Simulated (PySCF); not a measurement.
H4Si2, triplet, at a GFN2-xTB geometry (a higher spin typed on purpose: for a closed-shell molecule this is an excited state). Base run: PBE/6-31G* run with PySCF.

Input for PySCF:
```python
from pyscf import gto, scf, dft

mol = gto.Mole()
mol.atom = '''
    Si   -1.098179   -0.021639   -0.298193
    Si    1.097829    0.026866    0.299055
    H    -1.946044    1.007268    0.307748
    H    -1.781573   -1.311879   -0.202192
    H     1.940630   -1.064854   -0.189617
    H     1.791886    1.296283    0.071996
'''
mol.basis = '6-31g*'
mol.charge = 0
mol.spin = 2
mol.verbose = 4
mol.build()

mf = dft.UKS(mol)
mf.xc = 'pbe'
mf.kernel()
mo_i, mo_e, stable_i, stable_e = mf.stability(internal=True, external=False, return_status=True, nroots=6, tol=1e-6)
print('internally stable:', stable_i, ' externally stable:', stable_e)
if not stable_i:
    umf = mf.copy()
    umf.scf_summary = {}
    umf.kernel(umf.make_rdm1(mo_i, mf.mo_occ))
```

The bond that is stretched is that between atoms 5 and 2. A test that says stable can miss a lower solution.

Each row names what was changed in the base input (with any setting that the change needs).

```json
[
 {"change": "base", "ΔE vs base (mEh)": "0.000", "<S^2>": "2.005", "stability test says": "internally stable (external not tested)"},
 {"change": "bond × 1.25", "ΔE vs base (mEh)": "20.705", "<S^2>": "2.006", "stability test says": "internally stable (external not tested)"},
 {"change": "bond × 1.5", "ΔE vs base (mEh)": "59.755", "<S^2>": "2.005", "stability test says": "internally stable (external not tested)"},
 {"change": "bond × 1.8", "ΔE vs base (mEh)": "96.727", "<S^2>": "2.067", "stability test says": "internally stable (external not tested)"},
 {"change": "bond × 2.2", "ΔE vs base (mEh)": "87.840", "<S^2>": "2.006", "stability test says": "internally stable (external not tested)"},
 {"change": "bond × 3.0", "ΔE vs base (mEh)": "84.928", "<S^2>": "2.006", "stability test says": "internally stable (external not tested)"}
]
```

On stretching, the SCF can end on different states; <S^2> shows the spin contamination of each.
